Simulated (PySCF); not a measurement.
Al2(mu-Cl)2(H)4 (Al2Cl2H4), SMILES [AlH2][Cl].[AlH2][Cl] (of the two monomers; the molecule is their bridged dimer), neutral, multiplicity 1.

Coordinates come from a PBE0-D3(BJ)/def2-SVP optimisation. The isomer is the one that the SMILES or the coordinates give; other isomers of the formula were not compared.

Computed with TDA-M06-2X/def2-SVPD run with PySCF 2.14.0.

Vertical excitations. Isolated molecule, no solvent. State labels are in the subgroup D2h.

Computed UV-visible absorptions:
```
state  symmetry  energy (eV)  λ (nm)      f                                                                  main pairs
-----  --------  -----------  ------  -----  --------------------------------------------------------------------------
S1          B1g         6.40     194  0.000                                                              HOMO→LUMO 88 %
S2           Au         6.78     183  0.000                                          HOMO−1→LUMO 75 %, HOMO→LUMO+4 21 %
S3          B2g         7.32     169  0.000                                        HOMO→LUMO+1 72 %, HOMO−1→LUMO+3 12 %
S4          B3u         7.38     168  0.016                      HOMO→LUMO+2 46 %, HOMO→LUMO+3 30 %, HOMO−1→LUMO+1 12 %
S5          B3g         7.69     161  0.000                                                            HOMO−2→LUMO 93 %
S6          B3u         7.87     158  0.181      HOMO−1→LUMO+1 45 %, HOMO→LUMO+2 36 %, HOMO→LUMO+5 8 %, HOMO→LUMO+3 7 %
S7          B2g         8.01     155  0.000                      HOMO−1→LUMO+2 65 %, HOMO→LUMO+6 12 %, HOMO→LUMO+1 10 %
S8          B3u         8.33     149  0.125                                          HOMO−3→LUMO 73 %, HOMO→LUMO+5 17 %
S9           Au         8.42     147  0.000                                          HOMO→LUMO+4 75 %, HOMO−1→LUMO 22 %
S10         B1g         8.62     144  0.000                                        HOMO−1→LUMO+4 62 %, HOMO−6→LUMO 23 %
T1          B1g         6.07     204      0                                                              HOMO→LUMO 82 %
T2           Au         6.36     195      0                                          HOMO−1→LUMO 69 %, HOMO→LUMO+4 22 %
T3          B3u         6.97     178      0  HOMO→LUMO+3 35 %, HOMO→LUMO+2 32 %, HOMO−1→LUMO+6 14 %, HOMO−1→LUMO+1 13 %
T4          B2g         6.99     177      0                       HOMO→LUMO+1 54 %, HOMO−1→LUMO+3 19 %, HOMO→LUMO+6 9 %
```
Triplets are in the Tamm–Dancoff approximation.
